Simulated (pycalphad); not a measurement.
**Effect of Cu content in Ni-Cu**

All values are pycalphad results on the COST 507 light-alloy database (1999) (1 atm), not direct measurements. The database dates from 1999; later assessments differ in places, in temperatures and in the compounds included. Amounts are mole fractions of atoms.

| alloy | liquidus (°C) | first solid | solidus (°C) | phases at 702 °C |
|---|---|---|---|---|
| Ni-16.95Cu (at.%) | 1406 | FCC_A1 | 1390 | FCC_A1 1.00 |
| Ni-33.9Cu (at.%) | 1359 | FCC_A1 | 1322 | FCC_A1 1.00 |
| Ni-50.85Cu (at.%) | 1309 | FCC_A1 | 1259 | FCC_A1 1.00 |
| Ni-67.8Cu (at.%) | 1249 | FCC_A1 | 1201 | FCC_A1 1.00 |

FCC_A1 is fcc.
